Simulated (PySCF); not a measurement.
Gas-phase reaction: GeH₃Cl + Cl₂ = GeH₂Cl₂ + HCl

Energies from PySCF, thermal terms from the rigid-rotor harmonic-oscillator model, ideal gas at 1 bar. † marks an energy on the PBE0/def2-TZVP geometry and frequencies; other levels use their own. MP2 freezes the core. 6-31G* has spherical d functions here. All species are closed-shell singlets. Ge: all electrons, no relativistic terms. MP2 isn't extrapolated to the basis-set limit.

MP2/def2-TZVPP† gives ΔH°(298 K) = -263 kJ.

What do HF/6-31G*, ωB97M-V/def2-TZVP†, r2SCAN/def2-TZVP† give?

HF/6-31G*: -258 kJ; ωB97M-V/def2-TZVP†: -240 kJ; r2SCAN/def2-TZVP†: -244 kJ. For scale, ΔH°(298 K) is -263 kJ at this level, -240 kJ at ωB97M-V/def2-TZVP†, and runs from -274 to -185 kJ over the 20 levels computed.
